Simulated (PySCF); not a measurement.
Gas-phase reaction: 2 WF5OH ⇌ WOF4 + WF6 + H2O

Energies from PySCF, thermal terms from the rigid-rotor harmonic-oscillator model, ideal gas at 1 bar. † marks an energy on the PBE0/def2-TZVP geometry and frequencies. CCSD(T) freezes the core. All species are closed-shell singlets. B3LYP is the form with VWN-RPA correlation. W: scalar-relativistic def2 core potential, no spin-orbit coupling. WF5OH: computed as isolated molecules; such fragments, hydroxides, amides, oligomers or adducts are transient or little studied in the gas. CCSD(T) isn't extrapolated to the basis-set limit. Warning, large T1 diagnostic: WF5OH, WF6, WOF4 (CCSD(T)/def2-SVP†).

PBE0/def2-SVP† gives ΔH°(298 K) = 54 kJ.

**Question.** What do LDA/def2-TZVP†, B3LYP/def2-TZVP†, CCSD(T)/def2-SVP† give?

**Answer.** LDA/def2-TZVP†: 86 kJ; B3LYP/def2-TZVP†: 22 kJ; CCSD(T)/def2-SVP†: 22 kJ. For scale, ΔH°(298 K) is 54 kJ at this level, 35 kJ at ωB97M-V/def2-TZVP†, and runs from -27 to 301 kJ over the 17 levels computed.
